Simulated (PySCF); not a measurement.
Gas-phase reaction: MgH + H → MgH2

Computed with PySCF and rigid-rotor harmonic-oscillator thermochemistry at 1 bar. † marks an energy on the PBE0/def2-TZVP geometry and frequencies; other levels use their own. MP2 and CCSD(T) freeze the core. 6-31G* has spherical d functions here. Open shells (unrestricted): MgH (multiplicity 2), H (multiplicity 2); the rest are closed-shell singlets. B3LYP is the form with VWN-RPA correlation. For Mg the outer core is correlated in a valence basis, which is rough. MgH2: computed as isolated molecules; such fragments, hydroxides, amides, oligomers or adducts are transient or little studied in the gas. MP2 isn't extrapolated to the basis-set limit. CCSD(T) isn't extrapolated to the basis-set limit.

```csv
level,"ΔH°(298 K), kJ"
B3LYP/def2-TZVP†,___
CCSD(T)/def2-SVP†,-278
CCSD(T)/def2-TZVPP†,-290
HF/6-31G*,-202
HF/def2-TZVP†,-205
MP2/def2-SVP†,___
PBE0/def2-QZVP†,___
```

Task: Fill in the missing entries.

Result: 
- B3LYP/def2-TZVP†, ΔH°(298 K), kJ: -291
- MP2/def2-SVP†, ΔH°(298 K), kJ: -263
- PBE0/def2-QZVP†, ΔH°(298 K), kJ: -274
